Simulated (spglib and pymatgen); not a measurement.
Simulated powder pattern, Co Kα, λ = 1.79026 Å (kinematic, ideal powder, no thermal factors, no anomalous dispersion; the 14 strongest lines at most, above 1 %, up to 2θ = 90°):

```tsv
2θ (°)	I/Imax (%)
20.06	2.7
29.05	40
40.77	30
41.16	23
44.10	100
56.11	27
59.32	7.3
64.42	10
71.65	23
71.92	9.6
76.54	21
83.39	8.9
86.11	5.6
88.31	3.8
```

Task: Which structure gives this pattern?
(A) PrB2Rh2C, I4/mmm (No. 139), a = b = 3.8926 Å, c = 10.2796 Å, α = β = γ = 90.00°
(B) HoB2Rh2C, I4/mmm (No. 139), a = b = 3.8062 Å, c = 10.2795 Å, α = β = γ = 90.00°
(C) GdB2Rh2C, I4/mmm (No. 139), a = b = 3.8203 Å, c = 10.3708 Å, α = β = γ = 90.00°
(D) SmB2Rh2C, I4/mmm (No. 139), a = b = 3.8527 Å, c = 10.2728 Å, α = β = γ = 90.00°

Result: B, HoB2Rh2C, I4/mmm (No. 139), a = b = 3.8062 Å, c = 10.2795 Å, α = β = γ = 90.00°

Other candidates: SmB2Rh2C, DFT-relaxed, Materials Project mp-567077; PrB2Rh2C, DFT-relaxed, Materials Project mp-568924; GdB2Rh2C, DFT-relaxed, Materials Project mp-19756.

Structure: Materials Project mp-567969, relaxed with DFT. (spglib and pymatgen; tolerance 0.01 Å.)
